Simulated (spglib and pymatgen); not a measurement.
**PrCuSe2: one structure**

Data:

```
PrCuSe2
1.0
    6.77113     0.00000     0.00000
    0.00000     7.52096     0.00000
   -0.85701     0.00000     7.16778
Pr Cu Se
4 4 8
Direct
  0.69153   0.45199   0.29971
  0.30847   0.54801   0.70029
  0.30847   0.95199   0.20029
  0.69153   0.04801   0.79971
  0.06649   0.15973   0.54701
  0.93351   0.84027   0.45299
  0.93351   0.65973   0.95299
  0.06649   0.34027   0.04701
  0.41354   0.27653   0.00187
  0.58646   0.72347   0.99813
  0.58646   0.77653   0.49813
  0.41354   0.22347   0.50187
  0.90513   0.38708   0.72291
  0.09487   0.61292   0.27709
  0.09487   0.88708   0.77709
  0.90513   0.11292   0.22291
```

Problem. Reduce this cell to its standard setting and name the space group.

Solution. Monoclinic, point group 2/m, Pearson symbol mP16; the primitive cell holds 16 atoms. Sites, in one of the equivalent choices of origin:

Space group P2₁/c (No. 14); a = 6.7711 Å, b = 7.5210 Å, c = 7.2188 Å, α = γ = 90.00°, β = 96.82°

| atom | site | symmetry | x | y | z |
|---|---|---|---|---|---|
| Pr | 4e | 1 | 0.6915 | 0.4520 | 0.2997 |
| Cu | 4e | 1 | 0.0665 | 0.3403 | 0.0470 |
| Se | 4e | 1 | 0.4135 | 0.2765 | 0.0019 |
| Se | 4e | 1 | 0.0949 | 0.6129 | 0.2771 |

The structure is the DFT-relaxed one (GGA, GGA+U or r2SCAN) of Materials Project entry mp-11792. Analysis: spglib and pymatgen, 0.01 Å.
